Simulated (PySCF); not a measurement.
Gas-phase reaction: GaCl + HCl = GaHCl2

Method: PySCF energies (xtb for GFN2) plus ideal-gas RRHO corrections (1 bar). † marks an energy on the PBE0/def2-TZVP geometry and frequencies; other levels use their own. 6-31G* has spherical d functions here. All species are closed-shell singlets. B3LYP is the form with VWN-RPA correlation. Ga: all electrons, no relativistic terms. GaHCl2: computed as isolated molecules; such fragments, hydroxides, amides, oligomers or adducts are transient or little studied in the gas. The harmonic model lacks anharmonicity and excited electronic states, which grow with temperature; levels with a mode under 35 cm⁻¹ are left out.

ΔH° and ΔS° at 298 K: B3LYP/6-31G* -82 kJ, -126 J/K; BLYP/def2-TZVP† -65 kJ, -127 J/K; GFN2-xTB -116 kJ, -123 J/K; HF/6-31G* -115 kJ, -128 J/K; M06-2X/def2-TZVP† -120 kJ, -127 J/K; PBE0/def2-QZVP† -106 kJ, -127 J/K.

With the heat capacities included, give log10 K (1 bar) at 600, 800, 1400, 1800, 2000 K from B3LYP/6-31G*, BLYP/def2-TZVP†, GFN2-xTB, HF/6-31G*, M06-2X/def2-TZVP†, PBE0/def2-QZVP†.


```
T (K)  B3LYP/6-31G*  BLYP/def2-TZVP†  GFN2-xTB  HF/6-31G*  M06-2X/def2-TZVP†  PBE0/def2-QZVP†
-----  ------------  ---------------  --------  ---------  -----------------  ---------------
600             0.6             -1.0       3.7        3.3                3.9              2.6
800            -1.2             -2.3       1.2        0.8                1.3              0.4
1400           -3.3             -4.0      -1.8       -2.3               -2.0             -2.5
1800           -3.9             -4.5      -2.7       -3.1               -2.9             -3.3
2000           -4.1             -4.6      -3.0       -3.4               -3.2             -3.6
```
